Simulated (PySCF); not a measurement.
Gas-phase reaction: 3 TaOCl₃ + 3 Cl₂ ⇌ 3 TaCl₅ + O₃

Computed with PySCF and rigid-rotor harmonic-oscillator thermochemistry at 1 bar. † marks an energy on the PBE0/def2-TZVP geometry and frequencies. CCSD(T) freezes the core. All species are closed-shell singlets. Ta: scalar-relativistic def2 core potential, no spin-orbit coupling. CCSD(T) isn't extrapolated to the basis-set limit. Strong static correlation: O₃. Warning, large T1 diagnostic: O₃ (CCSD(T)/def2-SVP†).

CCSD(T)/def2-SVP† gives ΔH°(298 K) = 129 kJ.

Q: What do PBE0/def2-QZVP†, HF/def2-TZVP†, ωB97X-V/def2-TZVP† give?

A: PBE0/def2-QZVP†: 162 kJ; HF/def2-TZVP†: 314 kJ; ωB97X-V/def2-TZVP†: 178 kJ. For scale, ΔH°(298 K) is 129 kJ at this level, 174 kJ at ωB97M-V/def2-TZVP†, and runs from -283 to 314 kJ over the 17 levels computed.
